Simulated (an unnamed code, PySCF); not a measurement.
Potential energy curve for NaH, singlet.

Levels of theory: RKS-LDA (SVWN5)/6-31G* = restricted LDA (SVWN5)/6-31G*, spherical d run with PySCF; RKS-M06-2X/6-31G* = PySCF with restricted M06-2X/6-31G*, spherical d; UKS-LDA (SVWN5)/6-31G* = unrestricted LDA (SVWN5)/6-31G*, spherical d (PySCF 2.14.0); FCI = full CI/cc-pVQZ, frozen core run with the unnamed code.

Energies relative to the lowest point of each curve near equilibrium, in mEh; the last columns give the difference from FCI:

| R / Å | RKS-LDA (SVWN5)/6-31G* | RKS-M06-2X/6-31G* | UKS-LDA (SVWN5)/6-31G* | FCI | RKS-LDA (SVWN5)/6-31G* − FCI | RKS-M06-2X/6-31G* − FCI | UKS-LDA (SVWN5)/6-31G* − FCI |
|---|---|---|---|---|---|---|---|
| 1.42 | 32.1 | 34.3 | 32.1 | 39.2 | -7.2 | -4.9 | -7.2 |
| 1.51 | 18.6 | 19.8 | 18.6 | 23.5 | -4.9 | -3.7 | -4.9 |
| 1.63 | 7.4 | 7.8 | 7.4 | 10.2 | -2.8 | -2.4 | -2.8 |
| 1.69 | 4.0 | 4.2 | 4.0 | 6.0 | -2.0 | -1.8 | -2.0 |
| 1.77 | 1.2 | 1.3 | 1.2 | 2.3 | -1.1 | -1.1 | -1.1 |
| 1.80 | 0.6 | 0.6 | 0.6 | 1.4 | -0.8 | -0.8 | -0.8 |
| 1.89 | 0.0 | 0.0 | 0.0 | 0.1 | -0.1 | -0.1 | -0.1 |
| 1.95 | 0.4 | 0.5 | 0.4 | 0.0 | 0.4 | 0.5 | 0.4 |
| 2.02 | 1.5 | 1.7 | 1.5 | 0.6 | 0.8 | 1.0 | 0.8 |
| 2.05 | 2.1 | 2.4 | 2.1 | 1.1 | 1.0 | 1.3 | 1.0 |
| 2.23 | 7.6 | 8.4 | 7.6 | 5.7 | 1.9 | 2.8 | 1.9 |
| 2.37 | 13.0 | 14.5 | 13.0 | 10.6 | 2.4 | 3.9 | 2.4 |
| 2.56 | 21.2 | 23.7 | 21.2 | 18.2 | 3.0 | 5.5 | 3.0 |
| 2.86 | 34.3 | 38.7 | 34.3 | 30.5 | 3.8 | 8.2 | 3.8 |
| 3.12 | 45.0 | 51.3 | 44.6 | 40.5 | 4.5 | 10.8 | 4.1 |
| 3.45 | 57.1 | 66.0 | 54.6 | 51.3 | 5.8 | 14.8 | 3.3 |
| 3.78 | 67.4 | 79.2 | 61.7 | 59.3 | 8.0 | 19.8 | 2.4 |
| 4.21 | 78.2 | 93.8 | 68.0 | 65.8 | 12.4 | 28.0 | 2.2 |
| 4.64 | 86.6 | 105.6 | 72.0 | 68.9 | 17.6 | 36.7 | 3.1 |
| 5.18 | 94.2 | 117.1 | 75.0 | 70.4 | 23.7 | 46.7 | 4.6 |
| 5.63 | 98.6 | 124.7 | 76.5 | 70.9 | 27.8 | 53.8 | 5.6 |
| 6.67 | 104.6 | 136.3 | 78.1 | 71.1 | 33.4 | 65.2 | 6.9 |
| 7.55 | 106.7 | 141.8 | 78.3 | 71.2 | 35.5 | 70.6 | 7.2 |

RKS-LDA (SVWN5)/6-31G* is furthest from FCI at 7.55 (35.5 mEh, above); its mean absolute difference over the points is 8.7 mEh.

RKS-M06-2X/6-31G* is furthest from FCI at 7.55 (70.6 mEh, above); its mean absolute difference over the points is 16.7 mEh.

UKS-LDA (SVWN5)/6-31G* is furthest from FCI at 7.55 (7.2 mEh, above); its mean absolute difference over the points is 3.1 mEh.

The restricted form behind RKS-LDA (SVWN5)/6-31G*, RKS-M06-2X/6-31G* keeps the bonding electrons paired and can't separate into open-shell fragments. The unrestricted determinant behind UKS-LDA (SVWN5)/6-31G* is spin-contaminated at 3.12 to 7.55 Å (<S²> up to 1.0, against 0.00 for a pure singlet).
